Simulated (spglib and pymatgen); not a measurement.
GdCrGeO₅: one structure

```cif
data_Cr4Gd4Ge4O20
_chemical_formula_sum 'Gd4 Cr4 Ge4 O20'
_space_group_name_H-M_alt 'Pbam'
_space_group_IT_number 55
_space_group_name_Hall '-P 2 2ab'
_cell_length_a 7.51134
_cell_length_b 8.54003
_cell_length_c 5.84467
_cell_angle_alpha 90.000
_cell_angle_beta 90.000
_cell_angle_gamma 90.000
loop_
_space_group_symop_operation_xyz
  'x, y, z'
  '-x, -y, -z'
  '-x, -y, z'
  'x, y, -z'
  'x+1/2, -y+1/2, -z'
  '-x+1/2, y+1/2, z'
  '-x+1/2, y+1/2, -z'
  'x+1/2, -y+1/2, z'
loop_
_atom_site_label
_atom_site_type_symbol
_atom_site_symmetry_multiplicity
_atom_site_Wyckoff_symbol
_atom_site_fract_x
_atom_site_fract_y
_atom_site_fract_z
_atom_site_occupancy
Gd1 Gd 4 h 0.35716 0.32656 0.50000 1
Cr1 Cr 4 f 0.00000 0.50000 0.24831 1
Ge1 Ge 4 g 0.11664 0.14392 0.00000 1
O1 O 8 i 0.10948 0.28274 0.24701 1
O2 O 4 g 0.34152 0.07994 0.00000 1
O3 O 4 h 0.33351 0.05610 0.50000 1
O4 O 4 e 0.00000 0.00000 0.20942 1
```

**Question.** Treat the ions as point charges Gd +3, Cr +3, Ge +4, O -2: what are the Madelung potentials and the lattice sum per formula unit?

**Answer.** Ewald energy -309.27 eV per GdCrGeO5 (-29840 kJ/mol). Potentials: Gd (4h) -30.34 V, Cr (4f) -35.81 V, Ge (4g) -44.43 V, O (8i) 23.90 V, O (4g) 26.16 V, O (4h) 21.92 V, O (4e) 25.30 V (zero of potential: the cell average). This is the point-charge term alone, without repulsion, polarisation or covalency.

The structure is the DFT-relaxed one (GGA, GGA+U or r2SCAN) of Materials Project entry mp-1212488. Worked out with spglib and pymatgen to 0.01 Å.
